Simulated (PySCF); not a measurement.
Gas-phase reaction: SnI4 + SnCl4 → 2 SnI2 + 4 Cl

Computed with PySCF and rigid-rotor harmonic-oscillator thermochemistry at 1 bar. † marks an energy on the PBE0/def2-TZVP geometry and frequencies. MP2 freezes the core. Open shells (unrestricted): Cl (multiplicity 2); the rest are closed-shell singlets. Spin-orbit splitting is ignored; it lowers the true energy and changes the entropy of Cl. I, Sn: scalar-relativistic def2 core potential, no spin-orbit coupling. MP2 isn't extrapolated to the basis-set limit.

LDA/def2-TZVP† gives ΔH°(298 K) = 1264 kJ.

What do BLYP/def2-TZVP†, HF/def2-TZVP†, MP2/def2-TZVPP† give?

BLYP/def2-TZVP†: 925 kJ; HF/def2-TZVP†: 769 kJ; MP2/def2-TZVPP†: 1120 kJ. For scale, ΔH°(298 K) is 1264 kJ at this level, 1106 kJ at ωB97M-V/def2-TZVP†, and runs from 736 to 1264 kJ over the 17 levels computed.
